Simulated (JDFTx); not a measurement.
```json
{
 "surface": "VPt(001), V outermost, slab composition V2Pt",
 "bulk": "VPt, P4/mmm, lattice of mp-2678 (not re-optimised)",
 "slab": "3 atoms in 3 planes, 1x1, 3.9 Å between the outermost planes",
 "in-plane cell": "2.686 × 2.686 Å, 7.22 Å²",
 "cell_height": "19.9 Å",
 "sampling": "8×8×1 k mesh, Fermi smearing 0.01 Ha, no spin polarisation"
}
```

Whether this polymorph is the ambient one wasn't checked. Neither spin polarisation nor a larger cell was tried.

Profiles through the double layer of this slab, charged, in linear PCM (GLSSA13), water, 1 M NaCl; PBE, GBRV ultrasoft potentials, plane waves to 20/100 Ha, JDFTx (a modified build). z is the height above the outermost atoms, φ the plane-averaged electrostatic potential energy of an electron (zero in the bulk liquid), ρ_b the bound charge of solvent and ions, s the cavity shape function (0 in the solid, 1 in the liquid).

| z (Å) | n (e/Å³) | s | φ (eV) | ρ_b (10⁻³ e/Å³) |
|---|---|---|---|---|
| 0.93 | 0.1383 | 0.00 | -4.292 | 0.00 |
| 1.37 | 0.0535 | 0.00 | -1.550 | -0.09 |
| 1.81 | 0.0234 | 0.00 | -0.303 | -1.31 |
| 2.25 | 0.0097 | 0.01 | 0.020 | 1.22 |
| 2.70 | 0.0039 | 0.23 | 0.022 | 3.84 |
| 3.14 | 0.0015 | 0.79 | 0.018 | 1.72 |
| 3.58 | 0.0006 | 0.99 | 0.016 | 0.66 |
| 4.02 | 0.0002 | 1.00 | 0.014 | 0.26 |
| 4.47 | 0.0001 | 1.00 | 0.012 | 0.10 |
| 4.91 | 0.0000 | 1.00 | 0.010 | 0.04 |
| 5.35 | 0.0000 | 1.00 | 0.009 | 0.02 |
| 5.79 | 0.0000 | 1.00 | 0.008 | 0.01 |
| 6.23 | 0.0000 | 1.00 | 0.007 | 0.01 |
| 6.68 | 0.0000 | 1.00 | 0.006 | 0.00 |
| 7.12 | 0.0000 | 1.00 | 0.005 | 0.00 |
| 7.56 | 0.0000 | 1.00 | 0.004 | 0.00 |

Q: Is the electrode positively or negatively charged, and roughly by how much?

A: Negatively: σ = -4.6 μC/cm² per face. The liquid's bound charge is of the opposite sign overall, and far from the surface φ decays with the screening length (3.0 Å).
